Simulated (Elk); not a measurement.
# ZnFe3B: which magnetic order is lowest, part 2 of 2

Does ZnFe3B prefer parallel or opposed moments, or none?

Elk 11.2.3 (patched build); LDA (Perdew-Wang); all-electron APW+lo, Dirac cores, scalar-relativistic bands.

So far. Step 2 (Run 1 (ferro +++)): After 21 cycles the largest moment stands at 1.75 μB.

## 3. Run 2 (ferri ++-)

Reversing part of the moments tests the sign of the couplings between them.

The input, elk.in:

```
tasks
  0

xctype
  3

rgkmax
  7.0

nempty
  12

swidth
  0.005

reducebf
  0.5

epsengy
  1e-05

maxscl
  100

lmaxi
  3

spinpol
  .true.

sppath
  './'

avec
  7.25350019032 0.00000000000 0.00000000000
  0.00000000000 7.25350019032 0.00000000000
  0.00000000000 0.00000000000 7.25350019032

atoms
  3
  'Zn.in'
  1
  0.0000000000 0.0000000000 0.0000000000   0.000000 0.000000 0.000000
  'Fe.in'
  3
  0.0000000000 0.5000000000 0.5000000000   0.000000 0.000000 -0.210000
  0.5000000000 0.0000000000 0.5000000000   0.000000 0.000000 -0.210000
  0.5000000000 0.5000000000 0.0000000000   0.000000 0.000000 0.210000
  'B.in'
  1
  0.5000000000 0.5000000000 0.5000000000   0.000000 0.000000 0.000000

ngridk
  6 6 6
```

The run is started by

```
> OMP_NUM_THREADS=4 elk
```

Numbers of over 12 decimals in the logs are rounded to 6 here.

The log of the run:

```text
Warning(gndstate): failed to reach self-consistency after 100 loops
Warning(gndstate): core states of species 3 leak from the muffin-tin :   0.4822856780E-03

--- INFO.OUT ---
┌─────────────────────────┐
│ Elk code version 11.2.3 │
└─────────────────────────┘

All units are atomic (Hartree, Bohr, etc.)

┌─────────────────────────────────────────────────┐
│ Ground-state run starting from atomic densities │
└─────────────────────────────────────────────────┘

Lattice vectors :
   7.253500190       0.000000000       0.000000000
   0.000000000       7.253500190       0.000000000
   0.000000000       0.000000000       7.253500190

Species : 1 (Zn)
 muffin-tin radius :    2.400000000
 atomic positions (lattice), magnetic fields (Cartesian) :
  1 :   0.00000000  0.00000000  0.00000000    0.00000000  0.00000000  0.00000000

Species : 2 (Fe)
 muffin-tin radius :    2.043857197
 atomic positions (lattice), magnetic fields (Cartesian) :
  1 :   0.00000000  0.50000000  0.50000000    0.00000000  0.00000000 -0.21000000
  2 :   0.50000000  0.00000000  0.50000000    0.00000000  0.00000000 -0.21000000
  3 :   0.50000000  0.50000000  0.00000000    0.00000000  0.00000000  0.21000000

Species : 3 (B)
 muffin-tin radius :    1.532892898
 atomic positions (lattice), magnetic fields (Cartesian) :
  1 :   0.50000000  0.50000000  0.50000000    0.00000000  0.00000000  0.00000000

Total number of atoms per unit cell :    5
Total muffin-tin volume :    180.2841302
 ratio of muffin-tin to unit cell volume :   0.4724051448

Spin treatment :
 spin-polarised
 global magnetic field (Cartesian) :    0.000000000       0.000000000       0.000000000
 collinear magnetisation in z-direction

Number of Bravais lattice symmetries :   48
Number of crystal symmetries         :   16
Crystal has inversion symmetry
Real symmetric eigensolver will be used

k-point grid :      6     6     6
k-point offset :    0.000000000       0.000000000       0.000000000
k-point set is reduced with full crystal symmetry group
Total number of k-points :       40

Muffin-tin radius times maximum |G+k| :    7.000000000
 using average radius
Maximum |G+k| for APW functions       :    3.477581945
Maximum (1/2)|G+k|²                   :    6.046788094
Maximum |G| for potential and density :    12.00000000
Constant for pseudocharge density :    7
 order of it for each species :   14  14  14
 order of it for pair densities of each species (exact exchange by exxq0 0: 14) :   14  10   4
Radial integration step length :    1

G-vector grid sizes :     28    28    28
Number of G-vectors :    11067

Maximum angular momentum used for
 APW functions            :    8
 outer part of muffin-tin :    6

Number of empty states         :     60
Total number of valence states :    190
Total number of core states    :     44

Third-order local-orbitals added for an l without core states : T
Total number of local-orbitals :     98

Exchange-correlation functional :      3     0     0
 Perdew-Wang/Ceperley-Alder, Phys. Rev. B 45, 13244 (1992)
 gradient requirement :    0
 local density approximation (LDA)

Smearing type :    3
 Fermi-Dirac
Smearing width :   0.5000000000E-02
Effective electronic temperature (K) :    1578.875124

Mixing type :    3
 Broyden mixing, J. Phys. A: Math. Gen. 17, L317 (1984)

Kohn-Sham potential initialised from atomic data

┌──────────────────────────────┐
│ Self-consistent loop started │
└──────────────────────────────┘

[... earlier loops left out ...]

┌───────────────────┐
│ Loop number : 100 │
└───────────────────┘

Reached self-consistent loops maximum

Energies :
 Fermi                       :     0.298035
 sum of occupied eigenvalues :     -3241.2721359345
 electron kinetic            :      5711.1999700091
 core electron kinetic       :      5071.7033457436
 Coulomb                     :     -11107.241416615
 Coulomb potential           :     -8643.0438075206
 nuclear-nuclear             :     -950.08308526758
 electron-nuclear            :     -11701.830226249
 Hartree                     :      1544.6718949014
 Madelung                    :     -6785.7195128552
 xc potential                :     -309.34132302385
 xc effective B-field        :    -0.113173
 external B-field            :      0.000000
 exchange                    :     -224.08150227192
 correlation                 :     -9.680732
 electron entropic           :    -0.15241493596808E-01
 total energy                :     -5629.8189224460
 (external B-field energy excluded from total)

Density of states at Fermi energy :    182.7072003
 (states/Hartree/unit cell)

Estimated indirect band gap :   0.2717126907E-03
 from k-point 4 to k-point 31
Estimated direct band gap   :   0.1189625724E-02
 at k-point 21

Charges :
 core                        :    44.00000000
 valence                     :    69.00000000
 interstitial                :    7.636360686
 muffin-tins (core leakage)
  species : 1 (Zn)
   atom 1                    :    28.99651050     (  0.8110595326E-04)
  species : 2 (Fe)
   atom 1                    :    24.29670071     ( -0.3467407181E-05)
   atom 2                    :    24.29670071     ( -0.3467407181E-05)
   atom 3                    :    24.20098913     ( -0.3467406836E-05)
  species : 3 (B)
   atom 1                    :    3.572738260     (  0.4822856780E-03)
 total in muffin-tins        :    105.3636393
 total calculated charge     :    112.9991394
 total charge                :    113.0000000
[...]
Moments :
 interstitial                :   0.9518067352E-03
 muffin-tins
  species : 1 (Zn)
   atom 1                    :  -0.6239535838E-02
  species : 2 (Fe)
   atom 1                    :   0.9592103962
   atom 2                    :   0.9592103962
   atom 3                    :   -1.912366870
  species : 3 (B)
   atom 1                    :   0.3596047773E-02
 total in muffin-tins        :   0.3410434455E-02
 total moment                :   0.4362241190E-02

┌──────────────────────────────┐
│ Self-consistent loop stopped │
└──────────────────────────────┘

Warning : core states of species 3 leak from the muffin-tin :   0.4822856780E-03

Wrote STATE.OUT
```

The job ended after 13 min (4 threads of Arm Neoverse V1, shared host; peak memory 0.34 GiB).

The run stopped without converging, so none of its numbers is a property of the system.

A smaller mixing step or another start is the usual next try.

After 100 loops the RMS change of the potential stands at 2e-02 Ha, and it does not fall steadily.

## 4. Order 3, typed as no spin polarisation

This run holds no moments, which gives a state to set the others against.

The input, elk.in:

```
tasks
  0

xctype
  3

rgkmax
  7.0

nempty
  12

swidth
  0.005

epsengy
  1e-05

maxscl
  100

lmaxi
  3

sppath
  './'

avec
  7.25350019032 0.00000000000 0.00000000000
  0.00000000000 7.25350019032 0.00000000000
  0.00000000000 0.00000000000 7.25350019032

atoms
  3
  'Zn.in'
  1
  0.0000000000 0.0000000000 0.0000000000   0.000000 0.000000 0.000000
  'Fe.in'
  3
  0.0000000000 0.5000000000 0.5000000000   0.000000 0.000000 0.000000
  0.5000000000 0.0000000000 0.5000000000   0.000000 0.000000 0.000000
  0.5000000000 0.5000000000 0.0000000000   0.000000 0.000000 0.000000
  'B.in'
  1
  0.5000000000 0.5000000000 0.5000000000   0.000000 0.000000 0.000000

ngridk
  6 6 6
```

The run is started by

```
> OMP_NUM_THREADS=4 elk
```

The log of the run:

```text
Warning(gndstate): core states of species 3 leak from the muffin-tin :   0.4819326561E-03

--- INFO.OUT ---
┌─────────────────────────┐
│ Elk code version 11.2.3 │
└─────────────────────────┘

All units are atomic (Hartree, Bohr, etc.)

┌─────────────────────────────────────────────────┐
│ Ground-state run starting from atomic densities │
└─────────────────────────────────────────────────┘

Lattice vectors :
   7.253500190       0.000000000       0.000000000
   0.000000000       7.253500190       0.000000000
[...]
atom 2                    :    24.27208619     ( -0.3467407424E-05)
   atom 3                    :    24.27208619     ( -0.3467407424E-05)
  species : 3 (B)
   atom 1                    :    3.568117172     (  0.4819326561E-03)
 total in muffin-tins        :    105.3679392
 total calculated charge     :    112.9992270
 total charge                :    113.0000000
 error                       :   0.7730359493E-03

┌──────────────────────────────┐
│ Self-consistent loop stopped │
└──────────────────────────────┘

Warning : core states of species 3 leak from the muffin-tin :   0.4819326561E-03

Wrote STATE.OUT

[key lines of the parts left out:]
total energy                :     -5629.7662285659
```

Elapsed: 13 s, on 4 threads; peak memory 0.11 GiB.

Numbers from this step:

| Item | Value |
| --- | --- |
| density of states at the Fermi level | 9.951 states/eV/cell |
| final state | non-magnetic (no spin polarisation) |

It lies 183 meV a seeded atom over the first start.

## 5. A faulty input

An input with a fault is tried, to see how the program answers.

The input, elk.in:

```
tasks
  0

xctype
  3

rgkmax
  7.0

nempty
  12

swidth
  0.005

reducebf
  0.5

epsengy
  1e-05

maxscl
  100

lmaxi
  3

spinpol
  .true.

ecutwfc
  40.0

sppath
  './'

avec
  7.25350019032 0.00000000000 0.00000000000
  0.00000000000 7.25350019032 0.00000000000
  0.00000000000 0.00000000000 7.25350019032

atoms
  3
  'Zn.in'
  1
  0.0000000000 0.0000000000 0.0000000000   0.000000 0.000000 0.000000
  'Fe.in'
  3
  0.0000000000 0.5000000000 0.5000000000   0.000000 0.000000 -0.210000
  0.5000000000 0.0000000000 0.5000000000   0.000000 0.000000 -0.210000
  0.5000000000 0.5000000000 0.0000000000   0.000000 0.000000 -0.210000
  'B.in'
  1
  0.5000000000 0.5000000000 0.5000000000   0.000000 0.000000 0.000000

ngridk
  6 6 6
```

The run is started by

```
> OMP_NUM_THREADS=4 elk
```

The log of the run:

```text
┌─────────────────────────────────┐
│ Elk code version 11.2.3 started │
└─────────────────────────────────┘

Error(readinput): invalid block name : ecutwfc
```

The job ended after 0.01 s (4 threads; peak memory 0.05 GiB).

The run ended with an error.

The program's message: “Error(readinput): invalid block name : ecutwfc”

The fault put into the input: a block that Elk doesn't know.

The block belongs to another program's input and has no meaning here.

## 6. Ranking

These are free energies at a smearing of 0.136 eV, so its entropy term is in the differences. They are divided by the number of seeded atoms, so that cells of unlike size compare.

Orders:

| start | final state | typed order kept | energy over the lowest (meV a seeded atom) | largest sphere moment (μB) | net moment (μB a primitive cell) | DOS at the Fermi level (states/eV a primitive cell) | mesh matched | CPU time (s) |
| --- | --- | --- | --- | --- | --- | --- | --- | --- |
| ferro +++ | ferromagnetic | yes | 0 | 1.748 | 5.086 | 4.456 | yes | 319.8 |
| no spin polarisation | non-magnetic | - | 182.9 | 0 | 0 | 9.951 | yes | 45.17 |

## 7. Summary of results

- lower run: with moments
- largest site moment: 1.75 μB
- next state: non-magnetic, 183 meV a seeded atom higher
- energy gained by spin polarisation: 183 meV a seeded atom

What this shows: No opposed order could be compared. The parallel start holds moments up to 1.75 μB. 1 start gave no converged result and is missing from the ranking; a lower order may hide there. No antiferromagnetic order was obtained, so the session says nothing on how the moments order.

[Logs and program files are shortened in this print: banners, set-up blocks, solver, clock and traceback lines can be left out without a mark of their own.]

[Logs are printed without paths, hosts, clocks, repeated set-up lines and the standing remarks that a program may print on its own settings, such as how far it seeks lower states.]

[Hosts, paths, dates, database ids (printed as entryN), source tags and the programs' standing remarks are cut or masked in the printed files.]

[Where a cell is said to come from a database of computed structures, the database is the Materials Project.]
